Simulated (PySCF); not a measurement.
Gas-phase reaction: (CH3)2Si + C2H3 (vinyl) ⇌ CH3SiH3 + C3H3 (propargyl)

Energies from PySCF (xtb for GFN2), thermal terms from the rigid-rotor harmonic-oscillator model, ideal gas at 1 bar. † marks an energy on the PBE0/def2-TZVP geometry and frequencies; other levels use their own. Open shells (unrestricted): C2H3 (vinyl) (multiplicity 2), C3H3 (propargyl) (multiplicity 2); the rest are closed-shell singlets. GFN2 has no spin-polarisation term. B3LYP is the form with VWN-RPA correlation. No R ln 2 is added for the mirror-image form of (CH3)2Si. (CH3)2Si: computed as isolated molecules; such fragments, hydroxides, amides, oligomers or adducts are transient or little studied in the gas. The harmonic model lacks anharmonicity and excited electronic states, which grow with temperature; levels with a mode under 35 cm⁻¹ are left out. Internal rotation in (CH3)2Si, CH3SiH3 is treated as a harmonic vibration of one conformer, which makes the entropy rough.

ΔH° and ΔS° at 298 K: B3LYP/def2-TZVP† -130 kJ, -21 J/K; BLYP/def2-TZVP† -131 kJ, -21 J/K; GFN2-xTB -191 kJ, -25 J/K; M06-2X/def2-TZVP† -109 kJ, -21 J/K.

Task: With the heat capacities included, give log10 K (1 bar) at 800, 1000, 1200, 1400, 2000 K from B3LYP/def2-TZVP†, BLYP/def2-TZVP†, GFN2-xTB, M06-2X/def2-TZVP†.

Result: 
```json
[
 {"T (K)": "800", "B3LYP/def2-TZVP†": "7.5", "BLYP/def2-TZVP†": "7.5", "GFN2-xTB": "11.4", "M06-2X/def2-TZVP†": "6.1"},
 {"T (K)": "1000", "B3LYP/def2-TZVP†": "5.8", "BLYP/def2-TZVP†": "5.9", "GFN2-xTB": "8.9", "M06-2X/def2-TZVP†": "4.7"},
 {"T (K)": "1200", "B3LYP/def2-TZVP†": "4.7", "BLYP/def2-TZVP†": "4.7", "GFN2-xTB": "7.4", "M06-2X/def2-TZVP†": "3.8"},
 {"T (K)": "1400", "B3LYP/def2-TZVP†": "3.9", "BLYP/def2-TZVP†": "4.0", "GFN2-xTB": "6.2", "M06-2X/def2-TZVP†": "3.1"},
 {"T (K)": "2000", "B3LYP/def2-TZVP†": "2.6", "BLYP/def2-TZVP†": "2.6", "GFN2-xTB": "4.2", "M06-2X/def2-TZVP†": "2.0"}
]
```
